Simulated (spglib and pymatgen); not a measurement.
Space group Fd-3m, origin choice 1 (No. 227); a = b = c = 10.629 Å, α = β = γ = 90.00°

| atom | site | symmetry | x | y | z |
|---|---|---|---|---|---|
| K | 16c | .-3m | 0.1250 | 0.1250 | 0.1250 |
| Sb | 16d | .-3m | 0.6250 | 0.6250 | 0.6250 |
| O | 48f | 2.mm | 0.0000 | 0.0000 | 0.3042 |

Question: Decompose the zone-centre vibrations into irreducible representations and say which are IR or Raman active.

Answer: Point group m-3m, 20 atoms in the primitive cell, 60 modes. Γ = A1g + Eg + 2T1g + 3T2g + 3A2u + 3Eu + 7T1u + 4T2u. Acoustic: T1u. IR active: 6T1u. Raman active: A1g + Eg + 3T2g. Silent: 2T1g + 3A2u + 3Eu + 4T2u. (Labels as in phonopy's character tables, standard setting.)

Structure: Materials Project mp-16293, relaxed with DFT. Worked out with spglib and pymatgen to 0.01 Å.
